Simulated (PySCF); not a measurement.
Gas-phase reaction: 2 GeHCl + 2 HBr → GeBr₂ + GeH₄ + Cl₂

Energies from PySCF, thermal terms from the rigid-rotor harmonic-oscillator model, ideal gas at 1 bar. † marks an energy on the PBE0/def2-TZVP geometry and frequencies; other levels use their own. CCSD(T) freezes the core. 6-31G* has spherical d functions here. All species are closed-shell singlets. B3LYP is the form with VWN-RPA correlation. Br, Ge: all electrons, no relativistic terms. GeHCl: computed as isolated molecules; such fragments, hydroxides, amides, oligomers or adducts are transient or little studied in the gas. CCSD(T) isn't extrapolated to the basis-set limit.

BLYP/def2-TZVP† gives ΔH°(298 K) = 0 kJ.

What do CCSD(T)/def2-TZVPP†, HF/def2-TZVP†, B3LYP/6-31G* give?

CCSD(T)/def2-TZVPP†: -13 kJ; HF/def2-TZVP†: 17 kJ; B3LYP/6-31G*: -4 kJ. For scale, ΔH°(298 K) is 0 kJ at this level, -12 kJ at ωB97M-V/def2-TZVP†, and runs from -63 to 27 kJ over the 20 levels computed.
